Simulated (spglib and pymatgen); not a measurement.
Na₂MnH₄(SO₅)₂: a form to analyse

Space group P2₁/c (No. 14); a = 5.903 Å, b = 13.507 Å, c = 5.587 Å, α = 90.00°, β = 106.09°, γ = 90.00°

| atom | site | symmetry | x | y | z |
|---|---|---|---|---|---|
| Na | 4e | 1 | 0.5815 | 0.1147 | 0.2621 |
| Mn | 2a | -1 | 0.0000 | 0.0000 | 0.0000 |
| H | 4e | 1 | 0.9090 | 0.1997 | 0.0054 |
| H | 4e | 1 | 0.6810 | 0.3480 | 0.3181 |
| S | 4e | 1 | 0.2285 | 0.3844 | 0.0730 |
| O | 4e | 1 | 0.0052 | 0.3291 | 0.0177 |
| O | 4e | 1 | 0.2641 | 0.4446 | 0.3084 |
| O | 4e | 1 | 0.2304 | 0.0450 | 0.3637 |
| O | 4e | 1 | 0.4356 | 0.3175 | 0.1019 |
| O | 4e | 1 | 0.1906 | 0.8605 | 0.0246 |

### Question
List the spots of the zero-order Laue zone for the beam along [112].

### Answer
one of each Friedel pair, out to 0.70 1/Å (kinematic intensities, thin crystal, no double diffraction; above 0.5 % of the strongest):

| hkl | g (1/Å) | d (Å) | I (%) |
|---|---|---|---|
| 1 -1 0 | 0.191 | 5.229 | 22 |
| 0 2 -1 | 0.238 | 4.202 | 8.1 |
| 1 -3 1 | 0.365 | 2.739 | 2.0 |
| 2 -2 0 | 0.382 | 2.615 | 24 |
| 2 2 -2 | 0.461 | 2.171 | 21 |
| 0 4 -2 | 0.476 | 2.101 | 0.7 |
| 3 -1 -1 | 0.515 | 1.941 | 5.1 |
| 2 -4 1 | 0.532 | 1.879 | 2.0 |
| 3 1 -2 | 0.561 | 1.782 | 8.8 |
| 3 -3 0 | 0.574 | 1.743 | 100 |
| 1 -5 2 | 0.586 | 1.707 | 5.0 |
| 2 4 -3 | 0.644 | 1.552 | 5.4 |
| 1 5 -3 | 0.653 | 1.533 | 7.8 |
| 3 3 -3 | 0.691 | 1.447 | 15 |
| 4 -2 -1 | 0.694 | 1.442 | 65 |
| 4 0 -2 | 0.700 | 1.428 | 4.3 |

Coordinates from mp-1196197 of the Materials Project (computed, not measured). (spglib and pymatgen; tolerance 0.01 Å.)
